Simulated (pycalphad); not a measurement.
All values are pycalphad results on the COST 507 light-alloy database (1999) (1 atm), not direct measurements. The database dates from 1999; later assessments differ in places, in temperatures and in the compounds included. Not assessed as a whole: an extrapolation from subsystems, which can miss ternary compounds. Amounts are mole fractions of atoms.

Task: Give the equilibrium state of Al-2.03Cu-13.3Fe (at.%) at 1090 K.

Result: AL13FE4, fraction 0.505, with no Cu, 23.9 Fe at.%; liquid, fraction 0.495, with 4.1 Cu, 2.5 Fe at.%.

Task: Give the equilibrium state of Al-2.03Cu-13.3Fe (at.%) at 730 K.

Result: AL13FE4, fraction 0.563, with no Cu, 23.6 Fe at.%; fcc, fraction 0.387, with 1.1 Cu, <0.01 Fe at.%; ALCU_THETA, fraction 0.049, with 32.4 Cu, no Fe at.%.

Database names, with the compositions (at.%) that they take in these runs: AL13FE4: Al 76 Fe 24; ALCU_THETA: Al 67 Cu 32. An entry "none" or "no" means that the model of the phase leaves that element out.
